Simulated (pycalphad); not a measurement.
Effect of Mg content in Cu-Mg

Computed with pycalphad from the COST 507 light-alloy database (1999), at 1 atm. The data set is of 1999 and partly superseded. Phase fractions are per mole of atoms. Diffusion is slow at the low end, where real alloys seldom reach equilibrium.

| alloy | liquidus (°C) | first solid | solidus (°C) | phases at 277 °C |
|---|---|---|---|---|
| Cu-1.38Mg (at.%) | 1069 | FCC_A1 | 950 | FCC_A1 1.00 |
| Cu-2.77Mg (at.%) | ? | FCC_A1 | ? | ? |
| Cu-4.15Mg (at.%) | 1033 | FCC_A1 | 812 | FCC_A1 0.93, LAVES_C15 0.07 |
| Cu-5.53Mg (at.%) | 1012 | FCC_A1 | 765 | FCC_A1 0.88, LAVES_C15 0.12 |
| Cu-16.59Mg (at.%) | 812 | FCC_A1 | 725 | FCC_A1 0.53, LAVES_C15 0.47 |
| Cu-22.12Mg (at.%) | 739 | LAVES_C15 | 725 | LAVES_C15 0.65, FCC_A1 0.35 |

### Question
Fill in the missing entries.

### Answer

- Cu-2.77Mg (at.%), liquidus (°C): 1051
- Cu-2.77Mg (at.%), solidus (°C): 870
- Cu-2.77Mg (at.%), phases at 277 °C: FCC_A1 0.97, LAVES_C15 0.03

Database names, with the compositions (at.%) that they take in these runs: LAVES_C15: Cu 67-69 Mg 31-33. FCC_A1 is fcc.
